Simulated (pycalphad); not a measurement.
# Freezing of Al-Zn alloys with rising Zn

Source of the numbers: pycalphad with the COST 507 light-alloy database (1999); pressure 1 atm. The data set is of 1999 and partly superseded. Amounts are mole fractions of atoms.

Scheil-Gulliver runs (no diffusion in the solid, steps of 2 K) beside full equilibrium.

| alloy | liquidus (K) | Scheil, half solid (K) | Scheil, 80 % solid (K) | Scheil, invariant end (K) | liquid left at that end | equilibrium solidus (K) |
|---|---|---|---|---|---|---|
| Al-21.7Zn (at.%) | 860 | 829 | 769 | 654 | 0.07 | 773 |
| Al-32.55Zn (at.%) | 830 | 789 | 692 | 654 | 0.14 | 733 |
| Al-43.4Zn (at.%) | ? | ? | ? | 654 | ? | ? |

Question: Fill in the missing entries.

Answer: 
- Al-43.4Zn (at.%), liquidus (K): 804
- Al-43.4Zn (at.%), Scheil, half solid (K): 745
- Al-43.4Zn (at.%), Scheil, 80 % solid (K): at the invariant end
- Al-43.4Zn (at.%), liquid left at that end: 0.23
- Al-43.4Zn (at.%), equilibrium solidus (K): 712
